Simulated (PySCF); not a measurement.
Gas-phase reaction: 2 c-Si3H6 + 6 HCl ⇌ 3 Si2H6 + 3 Cl2

Method: PySCF energies plus ideal-gas RRHO corrections (1 bar). † marks an energy on the PBE0/def2-TZVP geometry and frequencies; other levels use their own. CCSD(T) freezes the core. 6-31G* has spherical d functions here. All species are closed-shell singlets. B3LYP is the form with VWN-RPA correlation. c-Si3H6: computed as isolated molecules; such fragments, hydroxides, amides, oligomers or adducts are transient or little studied in the gas. CCSD(T) isn't extrapolated to the basis-set limit.

| level | ΔH°(298 K), kJ |
|---|---|
| B3LYP/6-31G* | ? |
| B3LYP/def2-TZVP† | ? |
| CCSD(T)/def2-SVP† | 302 |
| CCSD(T)/def2-TZVPP† | ? |
| HF/6-31G* | 203 |
| PBE/def2-TZVP† | 245 |
| PBE0/def2-SVP† | 303 |
| PBE0/def2-TZVP | ? |

Q: Some entries are withheld; supply them.

A: 
- B3LYP/6-31G*, ΔH°(298 K), kJ: 185
- B3LYP/def2-TZVP†, ΔH°(298 K), kJ: 204
- CCSD(T)/def2-TZVPP†, ΔH°(298 K), kJ: 275
- PBE0/def2-TZVP, ΔH°(298 K), kJ: 257
